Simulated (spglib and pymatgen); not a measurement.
# CrSb$_{2}$ in Pnnm

```cif
data_Cr2Sb4
_chemical_formula_sum 'Cr2 Sb4'
_space_group_name_H-M_alt 'Pnnm'
_space_group_IT_number 58
_space_group_name_Hall '-P 2 2n'
_cell_length_a 6.03133
_cell_length_b 6.93056
_cell_length_c 3.43709
_cell_angle_alpha 90.000
_cell_angle_beta 90.000
_cell_angle_gamma 90.000
loop_
_atom_site_label
_atom_site_type_symbol
_atom_site_symmetry_multiplicity
_atom_site_Wyckoff_symbol
_atom_site_fract_x
_atom_site_fract_y
_atom_site_fract_z
_atom_site_occupancy
Cr1 Cr 2 a 0.00000 0.00000 0.00000 1
Sb1 Sb 4 g 0.17743 0.36399 0.00000 1
```

How many optical modes are there at Γ, of which symmetry, and which show in IR and Raman spectra?

Point group mmm, 6 atoms in the primitive cell, 18 modes. Γ = 2Ag + 2B1g + B2g + B3g + 2Au + 2B1u + 4B2u + 4B3u. Acoustic: B1u + B2u + B3u. IR active: B1u + 3B2u + 3B3u. Raman active: 2Ag + 2B1g + B2g + B3g. Silent: 2Au. (Labels as in phonopy's character tables, standard setting.)

The structure is the DFT-relaxed one (GGA, GGA+U or r2SCAN) of Materials Project entry mp-22498. (spglib and pymatgen; tolerance 0.01 Å.)
